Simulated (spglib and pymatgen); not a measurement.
**CeYPd$_{6}$ structure problem**

```
CeYPd6
1.0
    4.11571     0.00000     0.00000
    0.00000     4.11571     0.00000
    0.00000     0.00000     8.21879
Ce Y Pd
1 1 6
Cartesian
  0.00000   0.00000   0.00000
  0.00000   0.00000   4.10940
  2.05785   2.05785   0.00000
  2.05785   2.05785   4.10940
  2.05785   0.00000   2.04007
  2.05785   0.00000   6.17872
  0.00000   2.05785   2.04007
  0.00000   2.05785   6.17872
```

Give the reciprocal lattice vectors (with 2π) and the volume of the Brillouin zone.

rows in 1/Å:
```
1.5266  0.0000  0.0000
0.0000  1.5266  0.0000
0.0000  0.0000  0.7645
```

Zone volume 1.782 Å⁻³.

How many irreducible k-points remain of a Γ-centred 8×8×4 mesh, with time reversal?

45 of 256.

Structure: Materials Project mp-1226462, relaxed with DFT. Worked out with spglib and pymatgen to 0.01 Å.
